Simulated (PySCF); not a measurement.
Gas-phase reaction: 2 H2SiO + 3 Cl2 + O2 → 2 SiCl3OH + H2O2

Energies from PySCF (xtb for GFN2), thermal terms from the rigid-rotor harmonic-oscillator model, ideal gas at 1 bar. † marks an energy on the PBE0/def2-TZVP geometry and frequencies; other levels use their own. MP2 and CCSD(T) freeze the core. 6-31G* has spherical d functions here. Open shells (unrestricted): O2 (multiplicity 3); the rest are closed-shell singlets. GFN2 has no spin-polarisation term. B3LYP is the form with VWN-RPA correlation. H2SiO, SiCl3OH: computed as isolated molecules; such fragments, hydroxides, amides, oligomers or adducts are transient or little studied in the gas. MP2 isn't extrapolated to the basis-set limit. CCSD(T) isn't extrapolated to the basis-set limit. Warning, large T1 diagnostic: H2SiO (CCSD(T)/def2-TZVPP†). Warning, point group unlike the PBE0 one: H2O2 (GFN2-xTB).

| level | ΔH°(298 K), kJ |
|---|---|
| B3LYP/6-31G* | … |
| B3LYP/def2-TZVP† | -1463 |
| CCSD(T)/def2-TZVPP† | … |
| GFN2-xTB | -1065 |
| MP2/def2-SVP† | -1614 |
| PBE/def2-SVP | -1497 |
| PBE/def2-TZVP† | -1463 |
| PBE0/def2-QZVP† | … |
| LDA/def2-TZVP† | -1630 |
| ωB97X-V/def2-TZVP† | … |

### Question
Some entries are withheld; supply them.

### Answer

- B3LYP/6-31G*, ΔH°(298 K), kJ: -1442
- CCSD(T)/def2-TZVPP†, ΔH°(298 K), kJ: -1583
- PBE0/def2-QZVP†, ΔH°(298 K), kJ: -1566
- ωB97X-V/def2-TZVP†, ΔH°(298 K), kJ: -1576
